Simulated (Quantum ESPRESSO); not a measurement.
Quantum ESPRESSO run on V2MnTe4 (Fd-3m, 14 atoms in the cell): self-consistent single point

Level of theory: LDA (PZ), GBRV 1.5 ultrasoft (LDA) pseudopotentials (plane waves; Quantum ESPRESSO).

This input was run:

```fortran
&CONTROL
  calculation = 'scf',
  prefix = 'Mn(VTe2)2',
  outdir = './work',
  pseudo_dir = './',
  tprnfor = .true.,
  tstress = .true.,
/
&SYSTEM
  ibrav = 0,
  nat = 14,
  ntyp = 3,
  ecutwfc = 50,
  ecutrho = 400,
  occupations = 'smearing',
  smearing = 'methfessel-paxton',
  degauss = 0.019992,
  nspin = 2,
  starting_magnetization(1) = 0.154,
  starting_magnetization(2) = 0.267,
/
&ELECTRONS
  conv_thr = 1.0d-10,
  mixing_beta = 0.3,
/
ATOMIC_SPECIES
V     50.9415  v_lda_v1.4.uspp.F.UPF
Mn    54.9380  mn_lda_v1.5.uspp.F.UPF
Te   127.6000  te_lda_v1.uspp.F.UPF
CELL_PARAMETERS {bohr}
   0.0000000000    10.8241150261    10.8241150261
  10.8241150261     0.0000000000    10.8241150261
  10.8241150261    10.8241150261     0.0000000000
ATOMIC_POSITIONS {angstrom}
V     1.4319687500    1.4319687500    1.4319687500
V     1.4319687500    4.2959062500    4.2959062500
V     4.2959062500    1.4319687500    4.2959062500
V     4.2959062500    4.2959062500    1.4319687500
Mn    8.5918125000    8.5918125000    8.5918125000
Mn    5.7278750000    5.7278750000    5.7278750000
Te    4.1538549500    4.1538549500    4.1538549500
Te    4.1538549500    7.3018950500    7.3018950500
Te    7.3018950500    4.1538549500    7.3018950500
Te    7.3018950500    7.3018950500    4.1538549500
Te   10.1658325500   10.1658325500   10.1658325500
Te   10.1658325500    7.0177924500    7.0177924500
Te    7.0177924500   10.1658325500    7.0177924500
Te    7.0177924500    7.0177924500   10.1658325500
K_POINTS {automatic}
3 3 3  0 0 0
```

Output, abridged:

```
     Message from routine setup:
     using ibrav=0 with symmetry is DISCOURAGED, use correct ibrav instead
     G-vector sticks info
     --------------------
     sticks:   dense  smooth     PW     G-vecs:    dense   smooth      PW
     Sum        6457    3241    859               342829   121125   16889

     bravais-lattice index     =            0
     lattice parameter (alat)  =      15.3076  a.u.
     unit-cell volume          =    2536.3384 (a.u.)^3
     number of atoms/cell      =           14
     number of atomic types    =            3
     number of electrons       =       130.00
     number of Kohn-Sham states=           78
     kinetic-energy cutoff     =      50.0000  Ry
     charge density cutoff     =     400.0000  Ry
     scf convergence threshold =      1.0E-10
     mixing beta               =       0.3000
     number of iterations used =            8  plain     mixing
     Exchange-correlation= SLA  PZ   NOGX NOGC
                           (   1   1   0   0   0   0   0)

     crystal axes: (cart. coord. in units of alat)
               a(1) = (   0.000000   0.707107   0.707107 )
               a(2) = (   0.707107   0.000000   0.707107 )
               a(3) = (   0.707107   0.707107   0.000000 )

     reciprocal axes: (cart. coord. in units 2 pi/alat)
               b(1) = ( -0.707107  0.707107  0.707107 )
               b(2) = (  0.707107 -0.707107  0.707107 )
               b(3) = (  0.707107  0.707107 -0.707107 )

     ./v_lda_v1.4.uspp.F.UPF
     Pseudo is Ultrasoft + core correction, Zval = 13.0
     Using radial grid of  853 points,  6 beta functions with:
     Q(r) pseudized with  8 coefficients,  rinner =    1.100   1.100   1.100
                                                       1.100   1.100

     ./mn_lda_v1.5.uspp.F.UPF
     Pseudo is Ultrasoft + core correction, Zval = 15.0
     Using radial grid of  859 points,  6 beta functions with:
   [... lines left out ...]
         8        Te     tau(   8) = (   0.5127938   0.9014197   0.9014197  )
         9        Te     tau(   9) = (   0.9014197   0.5127938   0.9014197  )
        10        Te     tau(  10) = (   0.9014197   0.9014197   0.5127938  )
        11        Te     tau(  11) = (   1.2549731   1.2549731   1.2549731  )
        12        Te     tau(  12) = (   1.2549731   0.8663472   0.8663472  )
        13        Te     tau(  13) = (   0.8663472   1.2549731   0.8663472  )
        14        Te     tau(  14) = (   0.8663472   0.8663472   1.2549731  )

     number of k points=     4  Methfessel-Paxton smearing, width (Ry)=  0.0200
                       cart. coord. in units 2pi/alat
        k(    1) = (   0.0000000   0.0000000   0.0000000), wk =   0.0370370
        k(    2) = (   0.2357023   0.2357023  -0.2357023), wk =   0.2962963
        k(    3) = (   0.4714045   0.0000000   0.0000000), wk =   0.2222222
        k(    4) = (  -0.0000000  -0.4714045   0.4714045), wk =   0.4444444

     Dense  grid:   342829 G-vectors     FFT dimensions: ( 100, 100, 100)

     Smooth grid:   121125 G-vectors     FFT dimensions: (  72,  72,  72)

     Initial potential from superposition of free atoms

     starting charge     128.9943, renormalised to     130.0000
     Self-consistent Calculation

     iteration #  1     ecut=    50.00 Ry     beta= 0.30
     Davidson diagonalization with overlap
     ethr =  1.00E-02,  avg # of iterations =  2.0

     negative rho (up, down):  0.000E+00 1.598E-03

     total energy              =   -1211.94147281 Ry
     estimated scf accuracy    <       6.66692179 Ry

     total magnetization       =    10.19 Bohr mag/cell
     absolute magnetization    =    10.99 Bohr mag/cell

     iteration #  2     ecut=    50.00 Ry     beta= 0.30
     Davidson diagonalization with overlap
     ethr =  5.13E-03,  avg # of iterations =  7.2

     negative rho (up, down):  0.000E+00 5.158E-04

     total energy              =   -1211.75351530 Ry
     estimated scf accuracy    <     117.01808765 Ry

     total magnetization       =     1.29 Bohr mag/cell
     absolute magnetization    =     2.76 Bohr mag/cell

     iteration #  3     ecut=    50.00 Ry     beta= 0.30
     Davidson diagonalization with overlap
     ethr =  5.13E-03,  avg # of iterations =  3.0

   [... lines left out ...]

     iteration # 33     ecut=    50.00 Ry     beta= 0.30
     Davidson diagonalization with overlap
     ethr =  1.00E-13,  avg # of iterations =  4.1

     negative rho (up, down):  0.000E+00 7.265E-03

     Magnetic moment per site  (integrated on atomic sphere of radius R)
     atom   1 (R=0.139)  charge= 11.4111  magn=  2.0924
     atom   2 (R=0.139)  charge= 11.4111  magn=  2.0924
     atom   3 (R=0.139)  charge= 11.4111  magn=  2.0924
     atom   4 (R=0.139)  charge= 11.4111  magn=  2.0924
     atom   5 (R=0.139)  charge= 13.4370  magn=  4.1005
     atom   6 (R=0.139)  charge= 13.4370  magn=  4.1005
     atom   7 (R=0.139)  charge=  3.2860  magn= -0.0665
     atom   8 (R=0.139)  charge=  3.2860  magn= -0.0665
     atom   9 (R=0.139)  charge=  3.2860  magn= -0.0665
     atom  10 (R=0.139)  charge=  3.2860  magn= -0.0665
     atom  11 (R=0.139)  charge=  3.2860  magn= -0.0665
     atom  12 (R=0.139)  charge=  3.2860  magn= -0.0665
     atom  13 (R=0.139)  charge=  3.2860  magn= -0.0665
     atom  14 (R=0.139)  charge=  3.2860  magn= -0.0665
     End of self-consistent calculation

 ------ SPIN UP ------------

          k = 0.0000 0.0000 0.0000 ( 15089 PWs)   bands (ev):

   -73.8332 -73.8332 -56.8771 -56.8765 -56.8765 -56.8765 -42.9261 -42.9261
   -42.9261 -42.9261 -42.9261 -42.9261 -31.0965 -31.0855 -31.0855 -31.0855
   -31.0624 -31.0624 -31.0624 -31.0621 -31.0621 -31.0587 -31.0587 -31.0587
    -5.1872  -4.0234  -3.6279  -3.6279  -3.6279  -3.5120  -3.5120  -3.5120
     1.4042   2.1247   2.1780   2.1780   2.1780   2.9121   2.9121   3.7876
     3.7876   3.7876   3.9142   3.9142   3.9142   4.0782   4.0782   4.6747
     4.6747   4.7022   4.7022   5.0290   5.0290   5.0290   5.3242   5.3242
     5.3242   5.7204   5.7204   5.7204   5.7599   5.7599   5.7599   6.3063
     6.5242   6.5242   6.9769   6.9769   6.9769   7.2578   7.2578   7.2578
     7.2589   7.2589   7.2589   7.6954   7.6954   7.6954

          k = 0.2357 0.2357-0.2357 ( 15142 PWs)   bands (ev):

   -73.8332 -73.8332 -56.8770 -56.8766 -56.8765 -56.8765 -42.9261 -42.9261
   -42.9261 -42.9261 -42.9261 -42.9261 -31.0946 -31.0871 -31.0853 -31.0853
   -31.0628 -31.0623 -31.0623 -31.0616 -31.0616 -31.0596 -31.0596 -31.0587
    -4.9731  -4.2594  -3.7654  -3.6316  -3.6316  -3.5213  -3.5213  -3.5213
     1.8530   2.3120   2.4439   2.4439   2.7573   3.1280   3.1280   3.6006
     3.7497   3.7497   3.7949   3.7949   4.0262   4.1067   4.1067   4.4011
     4.4011   4.5377   4.5935   4.5935   4.8593   4.8593   4.9050   4.9910
     4.9910   5.2387   5.7371   5.7588   5.7588   5.9267   5.9267   6.0018
     6.7334   6.7334   6.8186   6.8882   6.8882   7.2155   7.2155   7.2473
     7.2572   7.3569   7.3569   7.5022   7.7055   7.7055

   [... 2 blocks of this kind left out ...]

 ------ SPIN DOWN ----------

          k = 0.0000 0.0000 0.0000 ( 15089 PWs)   bands (ev):

   -69.4491 -69.4491 -54.8103 -54.8096 -54.8096 -54.8096 -38.6747 -38.6747
   -38.6747 -38.6747 -38.6747 -38.6747 -29.0669 -29.0669 -29.0669 -29.0648
   -29.0648 -29.0621 -29.0607 -29.0607 -29.0607 -29.0472 -29.0472 -29.0472
    -5.0898  -3.9642  -3.5977  -3.5977  -3.5977  -3.4665  -3.4665  -3.4665
   [... lines left out ...]
     the Fermi energy is     7.4329 ev
!    total energy              =   -1215.01160009 Ry
     total magnetization       =    18.14 Bohr mag/cell
     absolute magnetization    =    19.59 Bohr mag/cell
   [... lines left out ...]
     atom    3 type  1   force =     0.00000000   -0.00000000    0.00000000
     atom    4 type  1   force =    -0.00000000    0.00000000   -0.00000000
     atom    5 type  2   force =     0.00000000    0.00000000    0.00000000
     atom    6 type  2   force =    -0.00000000   -0.00000000   -0.00000000
     atom    7 type  3   force =     0.01712907    0.01712907    0.01712907
     atom    8 type  3   force =     0.01712907   -0.01712907   -0.01712907
     atom    9 type  3   force =    -0.01712907    0.01712907   -0.01712907
     atom   10 type  3   force =    -0.01712907   -0.01712907    0.01712907
     atom   11 type  3   force =    -0.01712907   -0.01712907   -0.01712907
     atom   12 type  3   force =    -0.01712907    0.01712907    0.01712907
     atom   13 type  3   force =     0.01712907   -0.01712907    0.01712907
     atom   14 type  3   force =     0.01712907    0.01712907   -0.01712907

     Total force =     0.083915     Total SCF correction =     0.000006

     negative rho (up, down):  0.000E+00 7.265E-03
          total   stress  (Ry/bohr**3)                   (kbar)     P=      -26.82
  -0.00018230  -0.00000000   0.00000000          -26.82       -0.00        0.00
  -0.00000000  -0.00018230  -0.00000000           -0.00      -26.82       -0.00
   0.00000000  -0.00000000  -0.00018230            0.00       -0.00      -26.82

   JOB DONE.
```

The run converged in 33 iterations.

The starting cell was generated: these elements placed on a structure prototype, without a prior relaxation; it need not be a known phase or ordering of this composition. The magnetic order is the one reached from the typed start; others were not searched systematically.

Cost on one core of a shared machine: roughly 30 min.
